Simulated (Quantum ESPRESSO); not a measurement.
```yaml
crystal:
  lattice:
    - [0.00000, 4.46829, 4.60369]
    - [4.46829, 0.00000, 4.60369]
    - [4.46829, 4.46829, 0.00000]
  atoms:
    - { symbol: Rb, position: [0.75000, 0.75000, 0.75000] }
    - { symbol: Rb, position: [0.25000, 0.25000, 0.25000] }
    - { symbol: Na, position: [0.50000, 0.50000, 0.50000] }
    - { symbol: Y, position: [0.00000, 0.00000, 0.00000] }
    - { symbol: F, position: [0.75703, 0.24297, 0.24297] }
    - { symbol: F, position: [0.24297, 0.75703, 0.75703] }
    - { symbol: F, position: [0.24297, 0.75703, 0.24297] }
    - { symbol: F, position: [0.75703, 0.24297, 0.75703] }
    - { symbol: F, position: [0.23778, 0.23778, 0.76222] }
    - { symbol: F, position: [0.76222, 0.76222, 0.23778] }
```
The cell was made here from a computed Materials Project entry: strained by +2 % along the cube axis and by -1 % across it, atoms relaxed (PBE without dispersion, pw.x of a modified build of Quantum ESPRESSO, symmetry kept). The parent is Rb2NaYF6 in Fm-3m; whether this form has been observed was not checked. Stability against distortions was not tested. The run has no spin polarisation.

A lattice sum over point charges, one formal value an element (Rb +1, Na +1, Y +3, F -1), with no Sternheimer factor, costs far less than a self-consistent run. Taken along the main axis of each site's self-consistent tensor, it gives:

```tsv
site	V along that axis, point charges (a.u.)
Na (atom 3)	0.006
Y (atom 4)	0.002
F1 (atoms 5, 6, 7, 8)	0.078
F2 (atoms 9, 10)	0.071
```

Question: How do the values of a PBE PAW density (pw.x of Quantum ESPRESSO, JTH datasets) with the all-electron reconstruction of Petrilli and co-workers compare?

Answer: 
```
site  Vzz, PAW (a.u.)  PAW over point charges
----  ---------------  ----------------------
Na              0.064                     9.9
Y               0.127                       –
F1              0.076                     1.0
F2              0.097                     1.4
```
  Cores are frozen. Against all-electron runs on small test molecules, this scheme's |Vzz| missed by −6 to +4 % (−29 % in KF) on F. Na, Y had no test against all-electron runs.
